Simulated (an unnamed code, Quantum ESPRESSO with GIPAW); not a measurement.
# CsSrF3: from the crystal structure to its NMR spectrum

The task is to compute NMR shifts of CsSrF3 site by site and to simulate its spectra.

Main program and level: Quantum ESPRESSO with GIPAW 8.0dev (patched build); DFT, PBEsol, plane-wave PAW (pslibrary 1.0.0 recipes), scalar-relativistic, GIPAW; a patched development version of the program.

## Step 1: The structure

Symmetry: Pm-3m, No. 221, cubic system. Conventional cell: a = 4.763 Å, b = 4.763 Å, c = 4.763 Å, α = 90.00°, β = 90.00°, γ = 90.00°. Nearest to Cs lie 12 F at 3.37 Å. Nearest to Sr lie 6 F at 2.38 Å. F has 2 Sr at 2.38 Å and 4 Cs at 3.37 Å nearest. Farther neighbours and most contacts between anions are not listed.

The cell is a computed entry of the Materials Project; it need not be the form that is stable at ambient conditions.

A relaxation of the atoms beforehand (Quantum ESPRESSO with GIPAW) moved none by more than 0.003 Å.

## Step 2: Ground state

GIPAW is a response on top of the ground state, so the wavefunctions come first. Their errors pass straight into the induced current, hence the tight threshold. No empty states are asked for: the response is solved without them. The mesh has a spacing of 0.33 Å⁻¹ at most. The PAW files were made with ld1.x from the pslibrary 1.0.0 recipes, with GIPAW reconstruction switched on (the recipe of F and Cs slightly mended, as the packaged one fails to give a sound file).

Input file run_scf.py:

```python
from ase import Atoms
from ase.calculators.espresso import Espresso, EspressoProfile

atoms = Atoms(
    ['Cs', 'Sr', 'F', 'F', 'F'],
    cell=[
        [4.76324701, 0.00000000, 0.00000000],
        [0.00000000, 4.76324701, 0.00000000],
        [0.00000000, 0.00000000, 4.76324701],
    ],
    scaled_positions=[
        [0.00000000, 0.00000000, 0.00000000],
        [0.50000000, 0.50000000, 0.50000000],
        [0.50000000, 0.50000000, 0.00000000],
        [0.50000000, 0.00000000, 0.50000000],
        [0.00000000, 0.50000000, 0.50000000],
    ],
    pbc=True,
)
atoms.calc = Espresso(
    profile=EspressoProfile(command='mpirun -np 4 pw.x -nk 4', pseudo_dir='./'),
    pseudopotentials={
        'Cs': 'Cs.pbesol-spnd-kjpaw_psl.1.0.0-gipaw.UPF',
        'Sr': 'Sr.pbesol-spn-kjpaw_psl.1.0.0-gipaw.UPF',
        'F': 'F.pbesol-n-kjpaw_psl.1.0.0-gipaw.UPF',
    },
    input_data={
        'control': {'calculation': 'scf', 'prefix': 'x', 'outdir': './tmp/'},
        'system': {'ecutwfc': 55, 'ecutrho': 330, 'nbnd': 20},
        'electrons': {'conv_thr': 1.0e-10, 'mixing_beta': 0.7, 'electron_maxstep': 100},
    },
    kpts=(4, 4, 4),
    koffset=(1, 1, 1),
)
print('energy', atoms.get_potential_energy(), 'eV')
```

ASE writes espresso.pwi from it and starts pw.x, whose log goes to espresso.pwo.

Input file espresso.pwi:

```
&CONTROL
   calculation      = 'scf'
   outdir           = './tmp/'
   prefix           = 'x'
   pseudo_dir       = './'
/
&SYSTEM
   nbnd             = 20
   ecutwfc          = 55
   ecutrho          = 330
   ntyp             = 3
   nat              = 5
   ibrav            = 0
/
&ELECTRONS
   electron_maxstep = 100
   conv_thr         = 1e-10
   mixing_beta      = 0.7
/
&IONS
/
&CELL
/
&FCP
/
&RISM
/
ATOMIC_SPECIES
Cs 132.90545196 Cs.pbesol-spnd-kjpaw_psl.1.0.0-gipaw.UPF
Sr 87.62 Sr.pbesol-spn-kjpaw_psl.1.0.0-gipaw.UPF
F 18.998403163 F.pbesol-n-kjpaw_psl.1.0.0-gipaw.UPF

K_POINTS automatic
4 4 4  1 1 1

CELL_PARAMETERS angstrom
4.76324701000000 0.00000000000000 0.00000000000000
0.00000000000000 4.76324701000000 0.00000000000000
0.00000000000000 0.00000000000000 4.76324701000000

ATOMIC_POSITIONS angstrom
Cs 0.0000000000 0.0000000000 0.0000000000  
Sr 2.3816235050 2.3816235050 2.3816235050  
F 2.3816235050 2.3816235050 0.0000000000  
F 2.3816235050 0.0000000000 2.3816235050  
F 0.0000000000 2.3816235050 2.3816235050
```

Started as:

```bash
python run_scf.py
```

Log:

```text
Warning: card &CELL ignored
Warning: card &FCP ignored
Warning: card &RISM ignored

     using ibrav=0 with symmetry is DISCOURAGED, use correct ibrav instead

     bravais-lattice index     =            0
     lattice parameter (alat)  =       9.0012  a.u.
     unit-cell volume          =     729.2995 (a.u.)^3
     number of atoms/cell      =            5
     number of atomic types    =            3
     number of electrons       =        40.00
     number of Kohn-Sham states=           20
     kinetic-energy cutoff     =      55.0000  Ry
     charge density cutoff     =     330.0000  Ry
     scf convergence threshold =      1.0E-10
     mixing beta               =       0.7000
     number of iterations used =            8  plain     mixing
     Exchange-correlation= SLA-PW-PSX-PSC
                           (   1   4  10   8   0   0   0)
[...]
Cs                9.00   132.90545     Cs( 1.00)
     Sr               10.00    87.62000     Sr( 1.00)
     F                 7.00    18.99840     F ( 1.00)

     48 Sym. Ops., with inversion, found
[...]
number of k points=     4
[...]
Dense  grid:    73885 G-vectors     FFT dimensions: (  54,  54,  54)

     Smooth grid:    40243 G-vectors     FFT dimensions: (  45,  45,  45)

     Check: negative core charge=   -0.000002

     Initial potential from superposition of free atoms

     starting charge      39.9539, renormalised to      40.0000
     Starting wfcs are   25 randomized atomic wfcs

     Self-consistent Calculation

     iteration #  1     ecut=    55.00 Ry     beta= 0.70
     Davidson diagonalization with overlap
     ethr =  1.00E-02,  avg # of iterations =  1.8

     total energy              =    -842.49374918 Ry
     estimated scf accuracy    <       0.77616619 Ry

     iteration #  2     ecut=    55.00 Ry     beta= 0.70
     Davidson diagonalization with overlap
     ethr =  1.94E-03,  avg # of iterations =  3.8

     total energy              =    -842.64396504 Ry
     estimated scf accuracy    <       1.29386858 Ry

     iteration #  3     ecut=    55.00 Ry     beta= 0.70
     Davidson diagonalization with overlap
     ethr =  1.94E-03,  avg # of iterations =  2.5

     total energy              =    -842.89241864 Ry
     estimated scf accuracy    <       0.00516046 Ry

[...]
total energy              =    -842.89803762 Ry
[...]
iteration # 11     ecut=    55.00 Ry     beta= 0.70
     Davidson diagonalization with overlap
     ethr =  3.90E-12,  avg # of iterations =  1.5

     total energy              =    -842.89803762 Ry
     estimated scf accuracy    <          4.6E-10 Ry

     iteration # 12     ecut=    55.00 Ry     beta= 0.70
     Davidson diagonalization with overlap
     ethr =  1.15E-12,  avg # of iterations =  2.5

     End of self-consistent calculation
     [one-electron energies left out]

!    total energy              =    -842.89803762 Ry
     total all-electron energy =    -22521.325854 Ry
     estimated scf accuracy    <          2.6E-11 Ry

     The total energy is the sum of the following terms:
     one-electron contribution =    -107.41556024 Ry
     hartree contribution      =      76.57771404 Ry
     xc contribution           =     -67.90003672 Ry
     ewald contribution        =    -167.39131185 Ry
     one-center paw contrib.   =    -576.76884284 Ry

     convergence has been achieved in  12 iterations
[...]
JOB DONE.
```

Elapsed: 12 s, on 4 MPI ranks of Arm Neoverse V2, shared host; peak memory 0.68 GiB; 46 s of CPU time.

It converged in 12 cycles to an estimated accuracy of 3e-11 Ry, on 4 irreducible k-points.

## Step 3: GIPAW: job nmr

The job finds the current that a weak uniform field induces (applied as a long wave, q_gipaw) and the field that this current makes at each nucleus. On atoms with p or d valence electrons much of the paramagnetic part arises close to the nucleus, where the PAW partial waves rebuild the true states. pawproj makes the reconstruction use the PAW data sets' own projectors.

Input file nmr.in:

```
&inputgipaw
  job = 'nmr'
  prefix = 'x'
  tmp_dir = './tmp/'
  restart_mode = 'from_scratch'
  verbosity = 'low'
  q_gipaw = 0.01
  spline_ps = .true.
  conv_threshold = 1.0d-11
  use_nmr_macroscopic_shape = .false.
  pawproj(1) = .true.
  pawproj(2) = .true.
  pawproj(3) = .true.
/
```

Started as:

```bash
mpirun -np 4 gipaw.x -in nmr.in > nmr.out
```

Log:

```text
[banner, memory and clock lines left out]
[a note of our patched build left out]

     Parallelizing q-star over 1 images

     IMPORTANT: XC functional enforced from input :
     Exchange-correlation= PBESOL
                           (   1   4  10   8   0   0   0)
     Any further DFT definition will be discarded
     Please, verify this is what you really want

     Check: negative core charge=   -0.000002
[...]
projs nearly linearly dependent: l=0  n1,n2= 1, 2  s=  0.99599683
[...]
projs nearly linearly dependent: l=0  n1,n2= 1, 2  s=  0.99265140
[...]
alpha_pv=     59.3487 eV

     spline_ps is .false., expect some extrapolation errors

     q-space interpolation up to    66.00 Rydberg

     GIPAW job: nmr
     NMR macroscopic correction: no
[...]
Computing the magnetic susceptibility     isolve=0    ethr=  0.1000E-10
     Starting from scratch
     k-point #    1 of     4      pool #  1    cpu time:       1.1
[...]
End of magnetic susceptibility calculation

     f-sum rule (1st term):
           -39.4953          0.0000          0.0000
             0.0000        -39.4953          0.0000
             0.0000          0.0000        -39.4953

     f-sum rule (2nd term):
            -1.0444          0.0000          0.0000
             0.0000         -1.0444          0.0000
             0.0000          0.0000         -1.0444

     f-sum rule (should be   -40.5367):
           -40.5397          0.0000          0.0000
             0.0000        -40.5397          0.0000
             0.0000          0.0000        -40.5397

[... susceptibilities left out ...]
     Contributions to the NMR chemical shifts: -------------------------------

     Macroscopic shape contribution in ppm:                    0.00
             0.0000          0.0000          0.0000
             0.0000          0.0000          0.0000
             0.0000          0.0000          0.0000

     Core contribution in ppm:

     Atom  1  Cs  pos: (  0.000000  0.000000  0.000000)  core sigma:        5983.18
     Atom  2  Sr  pos: (  0.500000  0.500000  0.500000)  core sigma:        3439.71
     Atom  3  F   pos: (  0.500000  0.500000  0.000000)  core sigma:         305.83
     Atom  4  F   pos: (  0.500000  0.000000  0.500000)  core sigma:         305.83
     Atom  5  F   pos: (  0.000000  0.500000  0.500000)  core sigma:         305.83

     Bare contribution in ppm:

     Atom  1  Cs  pos: (  0.000000  0.000000  0.000000)  bare sigma:          97.99
[...]
Atom  2  Sr  pos: (  0.500000  0.500000  0.500000)  bare sigma:         104.56
[...]
Atom  3  F   pos: (  0.500000  0.500000  0.000000)  bare sigma:          71.58
[...]
Atom  4  F   pos: (  0.500000  0.000000  0.500000)  bare sigma:          71.58
[...]
Atom  5  F   pos: (  0.000000  0.500000  0.500000)  bare sigma:          71.58
[...]
Diamagnetic contribution in ppm:

     Atom  1  Cs  pos: (  0.000000  0.000000  0.000000)  dia sigma:         -22.58
[...]
Atom  2  Sr  pos: (  0.500000  0.500000  0.500000)  dia sigma:         -26.21
[...]
Atom  3  F   pos: (  0.500000  0.500000  0.000000)  dia sigma:          42.98
[...]
Atom  4  F   pos: (  0.500000  0.000000  0.500000)  dia sigma:          42.98
[...]
Atom  5  F   pos: (  0.000000  0.500000  0.500000)  dia sigma:          42.98
[...]
Paramagnetic contribution in ppm:

     Atom  1  Cs  pos: (  0.000000  0.000000  0.000000)  para sigma:       -3014.56
[...]
Atom  2  Sr  pos: (  0.500000  0.500000  0.500000)  para sigma:       -1387.13
[...]
Atom  3  F   pos: (  0.500000  0.500000  0.000000)  para sigma:          90.77
[...]
Atom  4  F   pos: (  0.500000  0.000000  0.500000)  para sigma:          90.77
[...]
Atom  5  F   pos: (  0.000000  0.500000  0.500000)  para sigma:          90.77
[...]
Paramagnetic US occ-occ contribution in ppm:

     Atom  1  Cs  pos: (  0.000000  0.000000  0.000000)  para_oo sigma:          -3.22
[...]
Atom  2  Sr  pos: (  0.500000  0.500000  0.500000)  para_oo sigma:         -10.39
[...]
Atom  3  F   pos: (  0.500000  0.500000  0.000000)  para_oo sigma:           0.51
[...]
Atom  4  F   pos: (  0.500000  0.000000  0.500000)  para_oo sigma:           0.51
[...]
Atom  5  F   pos: (  0.000000  0.500000  0.500000)  para_oo sigma:           0.51
[...]
Paramagnetic US L_R Q_R contribution in ppm:

     Atom  1  Cs  pos: (  0.000000  0.000000  0.000000)  para_lq sigma:        2593.86
[...]
Atom  2  Sr  pos: (  0.500000  0.500000  0.500000)  para_lq sigma:         773.60
[...]
Atom  3  F   pos: (  0.500000  0.500000  0.000000)  para_lq sigma:        -313.96
[...]
Atom  4  F   pos: (  0.500000  0.000000  0.500000)  para_lq sigma:        -313.96
[...]
Atom  5  F   pos: (  0.000000  0.500000  0.500000)  para_lq sigma:        -313.96
[...]
Total NMR chemical shifts in ppm: ---------------------------------------
     (adopting the Simpson convention for anisotropy and asymmetry)-----------

     Atom  1  Cs  pos: (  0.000000  0.000000  0.000000)  Total sigma:        5634.67
          5634.6707         -0.0000         -0.0000
            -0.0000       5634.6707         -0.0000
            -0.0000          0.0000       5634.6707

     Cs      1    anisotropy:      0.00    eta:    0.0000
[...]
Atom  2  Sr  pos: (  0.500000  0.500000  0.500000)  Total sigma:        2894.14
          2894.1364          0.0000         -0.0000
            -0.0000       2894.1364         -0.0000
            -0.0000         -0.0000       2894.1364

     Sr      2    anisotropy:      0.00    eta:    0.0000
[...]
Atom  3  F   pos: (  0.500000  0.500000  0.000000)  Total sigma:         197.71
           131.6217          0.0000          0.0000
             0.0000        131.6217          0.0000
             0.0000         -0.0000        329.8796

     F       3    anisotropy:    198.26    eta:    0.0000
[...]
Atom  4  F   pos: (  0.500000  0.000000  0.500000)  Total sigma:         197.71
[... its tensor is left out ...]
     Atom  5  F   pos: (  0.000000  0.500000  0.500000)  Total sigma:         197.71
[... its tensor is left out ...]
```

Run time: 42 s. Hardware: 4 MPI ranks; peak memory 0.43 GiB.

The f-sum rule is met to 0.0030 of 40.5 (0.007 %). Converged shieldings require that this miss be small, but a small miss does not prove them.

From the symmetric part of each tensor, with principal values σ11 ≤ σ22 ≤ σ33: σ_iso is their mean, the span is σ33 − σ11 and the skew 3(σ_iso − σ22)/span. (gipaw.x prints an anisotropy in another convention.)

```csv
site,atom no.,atoms in cell,σ_iso (ppm),span (ppm),skew
Cs,1,1,5635,0,-
Sr,2,1,2894,0,-
F,3,3,197.7,198.3,1.00
```

The macroscopic shape term is switched off. For a spherical sample the valence susceptibility of this run would add about 8 ppm to every site, a rough estimate, since the susceptibility converges slowly and lacks part of the PAW terms. Differences within the crystal don't depend on it, but shieldings of different compounds can't be compared to better than a few ppm without it.

Cs and Sr sit on cubic site symmetry, where the tensor must be isotropic. An axis of order three or more runs through F, so two principal values coincide and the skew is ±1. In this run the largest span is that of F (site symmetry 4/mmm), with principal values 131.6, 131.6 and 329.9 ppm.

The quadrupolar nuclei (133Cs and 87Sr) sit on sites where the field gradient vanishes by symmetry, so they have no quadrupolar coupling.

## Step 4: From shieldings to shifts

A shielding is counted from the bare nucleus and a shift from a reference compound, with the opposite sign. A fitted line does better than one reference, as its slope takes up part of the functional's error.

Shifts follow from reference lines fitted to measured solids with this functional and these files. 19F: δ = (90.6 − σ) / 1.258, zero at CFCl3, fitted to 14 measured values, from BaF2, BaLiF3, CdF2, InF3, K3YF6, KF, LiF, MgF2 and NaF and others, with a scatter of 7.1 ppm r.m.s. (CaF2, LaF3 and ScF3 fall off this line, as semilocal functionals put their cations' empty d or f shells too low, and are left out), on σ without the shape term. Kinds of site that fitted badly were split off after the misses were seen, so the scatter is that of the points kept.

Covalently bonded atoms count as neighbours within 1.18 times the sum of their radii. Otherwise a cation's neighbours lie within 1.2 times its shortest bond (1.3 for large cations, each anion's radius taken off where they differ), and an anion's are the cations that count it.

```csv
site,atom no.,atoms in cell,surroundings,bonds (Å),δ_iso (ppm)
Cs,1,1,CsF12,3.368,-
Sr,2,1,SrF6,2.382,-
F,3,3,bound to Sr2Cs4,2.38 to 3.37,-85.2
```

Simulated spectrum: 19F MAS at 30 kHz, 14.1 T (565.1 MHz), lines broadened by 2 ppm; rigid lattice, with dipolar and J couplings left out. Its lines over 1.5 % of the strongest:

```csv
δ (ppm),area
21.0,0.03
-32.1,0.41
-85.2,1.00
-138.3,0.22
-191.4,0.11
```

Spinning sidebands lie 53.1 ppm apart.

## Step 5: Cost against result

Each row names what was changed: another mesh tests the sampling of the zone; another functional shows how far the paramagnetic term hangs on the exchange-correlation form; another cutoff tests the basis.

Changes of σ_iso (ppm) against the run above (PBEsol, cutoffs 55 and 330 Ry, mesh 4×4×4, 3.6 min). Times are CPU times of pw.x and gipaw.x together, on 4 MPI ranks of Arm Neoverse V2, shared host; on a shared host they are rough. A run is marked as doubtful where the f-sum miss passes 0.015 electrons, or that much for each three atoms in larger cells (with Tl, Pb, Hg, Bi or Sn a third of that, or a mesh spacing over 0.26 Å⁻¹), or where the susceptibility is unphysically large.

```csv
run,CPU time,f-sum miss,Cs,Sr,F
mesh 5×5×5,7.8 min,0.0070,-0.8,-0.0,-0.2
Wu-Cohen,3.8 min,0.0031,+10.5,+3.9,+2.9
LDA,3.6 min,0.0027,-38.0,-31.3,-12.7
mesh 2×2×2 (marked),94 s,0.29,+29.3,-10.0,+27.4
cutoffs 70 and 420 Ry,4 min,0.0032,+0.3,+0.4,+0.1
```

The largest move is -38.0 ppm, on Cs, from LDA.

## Step 6: Summary of results

| Quantity | Value |
| --- | --- |
| 19F shift | -85.2 ppm |
| 133Cs shielding without shape term | 5635 ppm |
| 87Sr shielding without shape term | 2894 ppm |

19F has one site (bound to Sr2Cs4), with isotropic shift -85.2 ppm. Going to mesh 5×5×5 changes no isotropic shielding by more than 0.79 ppm, so the main run is converged in that respect. Going to cutoffs 70 and 420 Ry changes no isotropic shielding by more than 0.36 ppm, so the main run is converged in that respect. The largest change with the functional is 38.0 ppm in absolute shielding; part of that drops out once each functional has its own reference line. Spin-orbit coupling is missing, which matters for Cs. The scalar-relativistic files are used with non-relativistic response operators, which weighs most on the heavy atoms' own shieldings. This build of gipaw.x prints that it is not audited and that its numbers are no references by themselves. It also reports spline_ps as false although the input sets it; why was not traced.

[Banner, clock, file and message-heading lines were taken out of the pw.x and gipaw.x logs.]

[Logs are printed without paths, hosts, clocks, repeated set-up lines and the standing remarks that a program may print on its own settings, such as how far it seeks lower states.]

[Hosts, paths, dates, database ids (printed as entryN), source tags and the programs' standing remarks are cut or masked in the printed files.]

[Where no reference line passes its bar on scatter, no shift is given, so a measured shift of this compound may stand uncompared.]
